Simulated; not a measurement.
# λ, α²F and ρ(T) of YAlB in the AlB2 type, part 2 of 3

Aim: how strongly do electrons couple to phonons in YAlB in the AlB2 type, and what resistivity does that give?

DFT PBE, scalar-relativistic, plane waves, PAW.

So far. Step 3 (Relaxing cell and atoms): The largest force is now zero by symmetry and the largest stress component 0.0017 GPa. Step 4 (Relaxing tightly for phonons): The largest force is now zero by symmetry and the largest stress component 9.2e-4 GPa, small enough for phonons. The relaxed cell has a = 3.776, c = 4.074 Å (conventional setting).

The structure was built from a prototype and need not be the compound's stable phase.

### 5. Phonons: q 2×2×2, k 6×6×4

Before any scattering is computed, the phonons show whether the structure is a minimum.

input.yaml

```yaml
crystal:
  lattice:
    - [3.7761900786, 0.0, 0.0]
    - [-1.8880950393, 3.2702765376, 0.0]
    - [0.0, 0.0, 4.0736497514]
  atoms:
    - { symbol: "Y", position: [0.0, 0.0, 0.0] }
    - { symbol: B, position: [0.3333333333, 0.6666666667, 0.5] }
    - { symbol: Al, position: [0.6666666667, 0.3333333333, 0.5] }
kpoints:
  mp_grid: { grid: [6, 6, 4] }
hamiltonian:
  xc: pbe
scf:
  occupations: { method: methfessel_paxton, width: 0.2 }
output:
  eigenvalues: true
phonons:
  method: dfpt
  qmesh: [2, 2, 2]
  temperatures: { t_max: 1000, t_step: 50 }
  qpath:
    path:
      - [[0.0, 0.0, 0.0], [0.5, 0.0, 0.0], [0.33333333, 0.33333333, 0.0], [0.0, 0.0, 0.0], [0.0, 0.0, 0.5], [0.5, 0.0, 0.5], [0.33333333, 0.33333333, 0.5], [0.0, 0.0, 0.5]]
      - [[0.5, 0.0, 0.5], [0.5, 0.0, 0.0]]
      - [[0.33333333, 0.33333333, 0.5], [0.33333333, 0.33333333, 0.0]]
    npoints: 10
```

Run with:

```
$ dft run input.yaml --threads 4 --pin off --max-ram 10240MiB --backend cpu --events-out ev --progress --plain --runs-dir out
```

Numbers of over 12 decimals in the logs are rounded to 6 here.

The program printed:

```text
[...]
Crystal: 3 atoms, lattice volume = 50.306 Å³
Basis set: ecut = 420 eV, 985 PW (Γ), exchange–correlation on 54×54×60 points (8 copies of the dense FFT grid, shifted against one another)
Bands: 13, of which v1, the nominal top of the filled ones, is band 9 counted from 1 (8 counted from 0)
Symmetry: 12 space group operations
k-points: 21 of 144 (time reversal used)
[...]
SCF iter   1: F=—  HF=-4543.262303 eV  |F-HF|=—  |Δ(HF+E_count)|=         —  Δρ=2.31e-3  dr2=5.00e-3  ethr=1.77e-3  ⟨swp⟩=5.2  Hψ=1456  notcnv=0
[...]
SCF iter   8: F=-4543.260677 eV  HF=-4543.260677 eV  |F-HF|=2.73e-12  |Δ(HF+E_count)|=  5.91e-11  S|Δr|=    0.00e0  Δρ=1.42e-7  dr2=6.13e-12  ethr=1.00e-12  ⟨swp⟩=4.4  Hψ=1283  notcnv=0
SCF 1 converged in 8 iterations: F = -4543.260677 eV  dr2 = 6.13e-12
[...]
phonons: the bands overlap, so this run is a metal and interpolates without the dipole-dipole term. If the crystal is really an insulator or semiconductor, its LO-TO splitting is missing
NSCF: frozen V_eff on 21 k-points
[...]
DFPT response loops at q = (0, 0, 0) (fractional): preconditioner auto → Kerker (q_TF=auto, 2.277 Å⁻¹) (partly filled bands, converged f_vac=0.000); β = 1.00, the filter's whole step (`scf.mixing.beta` (0.50) is not read by the response loops under this deck's `scf.mixing.preconditioner`; to damp them name `kerker` or `kerker_dos`, under which they read `scf.mixing.beta`, and type it under 1.00, their step now; both keys bind the ground state too); Broyden in place of MSR1
[...]
SCF converged after 8 iterations
Stability not checked: this state was not tested for a lower state beside it, because cold or Methfessel-Paxton smearing, or corrected tetrahedra, fill the levels in a way that the test cannot read (fill_not_monotonic; see scf.lower_state_search)
Free energy (F): -4543.260677 eV
[...]
Internal energy: -4543.255269 eV  (E = F + TS)
E sigma→0 (E₀):  -4543.259325 eV
Entropy (-TS):   -0.005408 eV (-1.803 meV/atom)
Fermi energy:    9.337958 eV
[...]
--- Band table (eV; the first three rows and the last of 21) ---
  k-point 0: bands = [... 5 lower, 8.8882, 8.9033, 8.9033, 9.0377, 12.6985, 13.2554, 13.2554, 13.4581]
  k-point 1: bands = [... 5 lower, 6.5082, 9.2315, 9.2315, 11.2569, 11.7316, 11.7316, 13.1805, 13.1805]
  k-point 2: bands = [... 5 lower, 5.1066, 9.6531, 9.6531, 11.6152, 11.6152, 11.6458, 11.6458, 12.8113]
  k-point 20: bands = [... 5 lower, 4.3881, 6.9810, 8.3612, 8.6863, 13.4550, 14.1581, 14.4134, 15.2429]
--- Phonons (Γ-DFPT): 6 representative perturbations + reference (Σ response iterations 18) ---
  ASR residual: 7.397e-5 → 0.000e0 eV/Å²; symmetrization residual: 1.229e-6 eV/Å²
  ASR residual per site (eV/Å²): 7.40e-5 2.43e-5 3.52e-5
  Γ frequencies (cm⁻¹): 0.00 0.00 0.00 166.38 243.78 243.78 317.45 560.52 560.52
--- Phonons (arbitrary-q DFPT): 4 irreducible q on the 2×2×2 mesh ---
  q = [0.0000, 0.0000, 0.0000] (star 1, of the zone-centre solve; hermiticity 2.05e-7, symmetrization 3.03e-14): -0.00 -0.00 -0.00 166.38 243.78 243.78 317.45 560.52 560.52
  q = [0.0000, 0.0000, -0.5000] (star 1, 6 solved perturbations in 180 linear systems a pass and spin channel, the states on 39 of 144 k-point pairs; hermiticity 5.19e-8, symmetrization 4.85e-10): 144.29 144.29 178.61 198.99 198.99 235.23 241.86 549.12 549.12
  q = [0.0000, -0.5000, 0.0000] (star 3, 9 solved perturbations on 39 of 144 k-point pairs; hermiticity 1.19e-7, symmetrization 1.61e-14): 112.79 149.46 154.81 230.64 269.12 294.19 367.99 543.76 544.27
[...]
sum rule: each row above includes the acoustic sum rule's correction from the zone centre's row sums; it moved no ω² by more than (0.78 cm⁻¹)²
  mesh force constants: q→R imaginary residual 1.98e-17; ASR residual 7.397e-5 → 0.000e0 eV/Å²; symmetrization residual 7.105e-15 eV/Å²
  interpolated dispersion: 93 rows × 9 modes
  density of states and harmonic sums: on the 20×20×16 q-mesh, interpolated from the force constants of a 2×2×2 supercell (no non-analytic term)
  largest difference from the sums on the solved wave vectors: F 6.86e-2 eV, S 1.01e-4 and C_V 3.23e-5 eV/K
  zero-point energy: 0.159412 eV/cell   skipped modes (ω ≤ 0): 3   left out of the sums: 5.21e-5 of the cell's modes: C_V's classical limit lies that fraction below 3 k_B per atom; for a crystal, a wire or a layer, F and S can be off by more, and a phonons.interpolated_qmesh denser along its periods is the remedy for the sampling
```

Run time: 20 s. Hardware: 4 threads of Arm Neoverse V1, shared host; peak memory 0.48 GiB; 77 s of CPU time.

Numbers from this step:

```
zero point energy                                                              : 0.1594 eV/cell
share of imaginary modes in the plain interpolation between solved wavevectors : 0
highest frequency, solved or plainly interpolated                              : 560.5 cm⁻¹
Debye temperature (second moment)                                              : 606 K
```

Solved on the 2×2×2 mesh alone; all other wavevectors are interpolated. The phonon branches at the labelled points (cm⁻¹):

```csv
point,branch 1,branch 2,branch 3,branch 4,branch 5,branch 6,branch 7,branch 8,branch 9
Γ,0,0,0,166,244,244,317,560,560
halfway,88,105,130,198,252,296,308,553,557
M,113,150,155,231,269,294,368,544,544
halfway,126,155,158,234,284,292,368,529,552
K,134,160,162,239,289,300,370,519,554
halfway,104,118,138,206,259,305,309,548,557
Γ,0,0,0,166,244,244,317,560,560
halfway,89,89,113,203,228,228,288,555,555
A,144,144,179,199,199,235,242,549,549
halfway,124,140,145,225,245,257,306,540,551
L,108,119,136,249,250,271,382,531,551
halfway,97,101,139,255,269,285,373,524,555
H,80,96,141,261,266,321,361,517,558
halfway,119,130,140,248,248,259,317,539,551
A,144,144,179,199,199,235,242,549,549
jump to L,108,119,136,249,250,271,382,531,551
halfway,119,124,152,242,260,279,376,537,547
M,113,150,155,231,269,294,368,544,544
jump to H,80,96,141,261,266,321,361,517,558
halfway,123,135,137,250,276,312,365,518,556
K,134,160,162,239,289,300,370,519,554
```

The phonon branches as a text plot (rows in cm⁻¹):

```
    549 |********************************************************
    525 |        ******                **********     **    *****
    502 |
    479 |
    455 |
    432 |
    409 |
    385 |                               ***           ***
    362 |     ********                 *   *****         ********
    339 |             **              *         *
    315 |*****          ******       *      ***  *          ****
    292 |   * ********** *    **           *   *  *      ***   **
    269 |  *  ****    ***       *     ************ *  *********
    245 |*****    ***    *****   ***********   ***********   ****
    222 |     ****   ***      ***  * **           ***     **
    199 |  ***          **    ** ****               **
    175 |**               ****   ***                **
    152 |    ***********        ******      ***  *****  ***** ***
    128 |   **   *********      *  *********   *****  ****   ****
    105 |  ******      ***     *       **********     **  ****
     82 |  **            **   **            ***             *
     58 | *               *  *
     35 |**                * *
     12 |*                  *
         Γ      M   K       Γ     A      L   H      A|L   M|H   K
```

Lowest modes at the softest wavevector of the mesh. The modes at q = (0.000, 0.500, 0.500) (shares of kinetic energy by element, %):

```csv
mode,frequency (cm⁻¹),Y %,B %,Al %
1,107.7,74,4,22
2,119.0,92,0,8
3,136.1,100,0,0
4,248.8,0,26,74
5,250.3,1,69,30
6,271.3,25,27,48
```

Displacements in mode 1 (107.7 cm⁻¹), the largest set to 1, in the home cell:
```
Y1   0.00  1.00  0.00
B2   0.00  0.00 -0.67
Al3  0.00  0.00  0.99
```

Displacements in mode 6 (271.3 cm⁻¹), the largest set to 1, in the home cell:
```
Y1   0.00  0.34  0.00
B2   0.00  0.00  1.00
Al3  0.00  0.00 -0.85
```

Among the solved wavevectors the lowest mode, translations apart, is 108 cm⁻¹, so these are real on this k mesh.

### 6. Coupling and resistivity: q 2×2×2, k 6×6×4, scattering 8×8×8

A first run on coarse meshes.

input.yaml, as its differences from that of step 5:

```diff
@@ -27 +27,6 @@
     npoints: 10
+  electrical_resistivity:
+    mesh: [8, 8, 8]
+    temperatures: [20.0, 50.0, 77.0, 100.0, 150.0, 200.0, 300.0, 400.0, 600.0, 800.0]
+  superconductivity: { mesh: [8, 8, 8], eliashberg_equations: false }
+  electron_occupations: "off"
```

The program printed:

```text
[...]
Crystal: 3 atoms, lattice volume = 50.306 Å³
Basis set: ecut = 420 eV, 985 PW (Γ), exchange–correlation on 54×54×60 points (8 copies of the dense FFT grid, shifted against one another)
Bands: 13, of which v1, the nominal top of the filled ones, is band 9 counted from 1 (8 counted from 0)
Symmetry: 12 space group operations
k-points: 21 of 144 (time reversal used)
[...]
SCF iter   1: F=—  HF=-4543.262303 eV  |F-HF|=—  |Δ(HF+E_count)|=         —  Δρ=2.31e-3  dr2=5.00e-3  ethr=1.77e-3  ⟨swp⟩=5.2  Hψ=1456  notcnv=0
[...]
SCF iter   8: F=-4543.260677 eV  HF=-4543.260677 eV  |F-HF|=2.73e-12  |Δ(HF+E_count)|=  5.91e-11  S|Δr|=    0.00e0  Δρ=1.42e-7  dr2=6.13e-12  ethr=1.00e-12  ⟨swp⟩=4.4  Hψ=1283  notcnv=0
SCF 1 converged in 8 iterations: F = -4543.260677 eV  dr2 = 6.13e-12
[...]
SCF iter   1: F=—  HF=-4543.262303 eV  |F-HF|=—  |Δ(HF+E_count)|=         —  Δρ=2.31e-3  dr2=5.00e-3  ethr=1.77e-3  ⟨swp⟩=5.2  Hψ=1456  notcnv=0
[...]
SCF iter   8: F=-4543.260677 eV  HF=-4543.260677 eV  |F-HF|=1.82e-12  |Δ(HF+E_count)|=  5.91e-11  S|Δr|=    0.00e0  Δρ=1.41e-7  dr2=6.12e-12  ethr=1.00e-12  ⟨swp⟩=1.0  Hψ=818  notcnv=0
SCF 2 converged in 8 iterations: F = -4543.260677 eV  dr2 = 6.12e-12
[...]
SCF converged after 8 iterations
[...]
Free energy (F): -4543.260677 eV
[...]
Internal energy: -4543.255269 eV  (E = F + TS)
E sigma→0 (E₀):  -4543.259325 eV
Entropy (-TS):   -0.005408 eV (-1.803 meV/atom)
Fermi energy:    9.337958 eV
[...]
--- Band table (eV; the first three rows and the last of 21) ---
  k-point 0: bands = [... 5 lower, 8.8882, 8.9033, 8.9033, 9.0377, 12.6985, 13.2554, 13.2554, 13.4581]
  k-point 1: bands = [... 5 lower, 6.5082, 9.2315, 9.2315, 11.2569, 11.7316, 11.7316, 13.1805, 13.1805]
  k-point 2: bands = [... 5 lower, 5.1066, 9.6531, 9.6531, 11.6152, 11.6152, 11.6458, 11.6458, 12.8113]
  k-point 20: bands = [... 5 lower, 4.3881, 6.9810, 8.3612, 8.6863, 13.4550, 14.1581, 14.4134, 15.2429]
[...]
ASR residual: 7.644e-5 → 0.000e0 eV/Å²; symmetrization residual: 2.175e-7 eV/Å²
  ASR residual per site (eV/Å²): 7.64e-5 2.40e-5 3.46e-5
  Γ frequencies (cm⁻¹): 0.00 0.00 0.00 166.38 243.78 243.78 317.45 560.52 560.52
--- Phonons (arbitrary-q DFPT): 4 irreducible q on the 2×2×2 mesh ---
[...]
interpolated dispersion: 93 rows × 9 modes
[...]
--- Electrical resistivity: potentials and phonons of a 2×2×2 supercell ---
  scattering by harmonic phonons alone, with no dipole-dipole term; scattering by other electrons, impurities, surfaces and spin disorder is left out, and so is spin–orbit coupling
  the resistivity is that of a variational response, whose dependence on the energy is improved iteratively
  at the Fermi level of each mesh (of a tensor a third of its trace):
           mesh   spin    states/(eV spin)  plasma energy (eV)         λ      λ_tr    ħω_log (meV)
          8×8×8                     0.5696              4.0621    0.3841    0.4173          23.682
          4×4×4                     0.6023              3.5558    0.3877    0.4498          23.837
  resistivity on the deck's mesh, µΩ·cm:
     T (K)       trace/3  mesh converged            xx            yy            zz    lowest order   relaxation time
     20.00     6.9412e-3              no     6.9125e-3     6.9125e-3     6.9987e-3       1.8625e-2         7.5079e-3
     50.00     7.5254e-1              no     7.4299e-1     7.4299e-1     7.7164e-1        1.0841e0         7.2609e-1
     77.00      2.7285e0              no      2.6758e0      2.6758e0      2.8339e0        3.2545e0          2.5466e0
    100.00      4.9723e0              no      4.8420e0      4.8420e0      5.2329e0        5.5418e0          4.6257e0
    150.00      1.0478e1              no      1.0104e1      1.0104e1      1.1227e1        1.0984e1          9.7803e0
    200.00      1.6143e1              no      1.5526e1      1.5526e1      1.7379e1        1.6568e1          1.5111e1
    300.00      2.7307e1              no      2.6276e1      2.6276e1      2.9370e1        2.7665e1          2.5620e1
    400.00      3.8229e1              no      3.6826e1      3.6826e1      4.1036e1        3.8618e1          3.5887e1
    600.00      5.9739e1              no      5.7574e1      5.7574e1      6.4070e1        6.0288e1          5.6066e1
    800.00      8.1090e1              no      7.8049e1      7.8049e1      8.7173e1        8.1824e1          7.6075e1
  mean free path at 20 K (of a tensor a third of its trace): 29580 nm by what each carries, 23626 by the Fermi surface alone
  Hall coefficient in a weak field at 20 K (a third of the trace): 4.212e-11 m³/C (how far it moves between the two finest meshes is not known); by each state's relaxation time: 4.494e-11 m³/C; by a constant relaxation time: 7.686e-11 m³/C
[...]
the resistivity times a path that all electrons share, by the Fermi surface of the deck's mesh alone (a third of the trace): 1.640e-15 Ω·m²
  not converged in the mesh (λ_tr; the resistivity at 20 K by 4.61 %; the resistivity at 50 K by 41.91 %; the resistivity at 77 K by 48.84 %; the resistivity at 100 K by 48.87 %; the resistivity at 150 K by 47.49 %; the resistivity at 200 K by 46.80 %; the resistivity at 300 K by 46.60 %; the resistivity at 400 K by 46.73 %; the resistivity at 600 K by 46.52 %; the resistivity at 800 K by 46.03 %): between neighbouri [...]
  vibrations of 8 cells: unjudged by the run; compare a larger repeat
  the changes of the potential over all sites missed a rigid shift's by 0.00 % (the site terms' by 0.01 %)
  between the force constants' wavevectors the phonons are obtained by Fourier interpolation alone: phonons.electron_occupations is off
--- Superconductivity: potentials and phonons of a 2×2×2 supercell ---
  pairing by harmonic phonons, in the closed forms alone; spin fluctuations are left out, and so is spin–orbit coupling
           mesh         λ    ħω_log (meV)  μ* declared at (meV)
          8×8×8    0.3841          23.682               30.580
          4×4×4    0.3877          23.837               31.023
  λ by the species' shares of the modes' patterns: Y 0.1716, B 0.1206, Al 0.0920
  transition temperature on the deck's mesh (K), isotropic and anisotropic, restricted to the Fermi surface (FSR) and over the full bandwidth (FBW), and the last with the density of states resolved in a narrower window:
        μ*   McMillan   Allen–Dynes      iso. FSR      iso. FBW    aniso. FSR    aniso. FBW  narrow window
      0.08      1.468         1.493             -             -             -             -              -
      0.10      0.908         0.922             -             -             -             -              -
      0.12      0.508         0.515             -             -             -             -              -
      0.13      0.362         0.367             -             -             -             -              -
      0.14      0.248         0.251             -             -             -             -              -
      0.16      0.100         0.101             -             -             -             -              -
      0.20      0.006         0.006             -             -             -             -              -
  not judged without the Eliashberg equations: between neighbouring meshes, the two finest first, λ moves by 0.92 %
  vibrations of 8 cells: unjudged by the run; compare a larger repeat
[...]
```

Elapsed: 37 s, on 4 threads; peak memory 0.74 GiB.

Numbers from this step:

| Quantity | Value |
| --- | --- |
| resistivity at 300 K | 27.31 μΩ cm, mean of the axes |
| coupling constant λ | 0.3841 |
| density of states at the Fermi level | 0.5696 states/eV a spin and cell |
| log mean phonon energy ħω_log | 23.68 meV |
| transport coupling constant λ_tr | 0.3983, 0.3983, 0.4552 (xx, yy, zz) |
| Drude plasma energy | 4.047, 4.047, 4.091 eV (xx, yy, zz) |
| resistivity times mean free path | 16.55, 16.55, 16.1 × 10⁻¹⁶ Ω m² (xx, yy, zz) |
| second-moment phonon energy ħω₂ | 30.58 meV |

The Eliashberg function α²F has structure finer than the step of the table below, so its rows give means over 2 meV, whole bins alone (the curve runs from 0.271 to 69.2 meV). Peaks (meV: height): α²F 13.3: 0.205, 16.0: 0.216, 17.1: 0.277, 30.7: 0.315, 33.4: 0.451, 66.0: 0.199, 68.7: 0.591; α²F tr 16.0: 0.270, 17.1: 0.322, 19.3: 0.249, 30.7: 0.302, 33.4: 0.438, 66.0: 0.24, 68.7: 0.632.

Eliashberg function α²F against phonon energy; means over each step:

```csv
phonon energy (meV),α²F,α²F tr
2,0,0
4,7.0e-5,3.3e-5
6,5.5e-4,3.2e-4
8,0.00237,0.00188
10,0.00965,0.0105
12,0.0841,0.0992
14,0.159,0.185
16,0.180,0.220
18,0.183,0.220
20,0.0707,0.0865
22,0.0167,0.00826
24,0.0464,0.0392
26,0.100,0.0989
28,0.169,0.168
30,0.277,0.267
32,0.230,0.228
34,0.268,0.270
36,0.132,0.148
38,0.0415,0.0456
40,0.0181,0.0181
42,0.0164,0.0147
44,0.0255,0.0227
46,0.0266,0.0248
48,2.3e-4,2.8e-4
50,0,0
52,0,0
54,0,0
56,0,0
58,0,0
60,0,0
62,0,0
64,0.0202,0.0236
66,0.158,0.184
68,0.282,0.295
```

By its own test the run is not converged in the mesh. λ = 0.384 and 27.3 μΩ cm at 300 K. The run's own test puts 47 % between its two finest meshes on the component of the resistivity at 300 K that moves most, so it is not converged.

[end of part 2 of 3]

[Logs are printed without paths, hosts, clocks, repeated set-up lines and the standing remarks that a program may print on its own settings, such as how far it seeks lower states.]

[Hosts, paths, dates, database ids (printed as entryN), source tags and the programs' standing remarks are cut or masked in the printed files.]
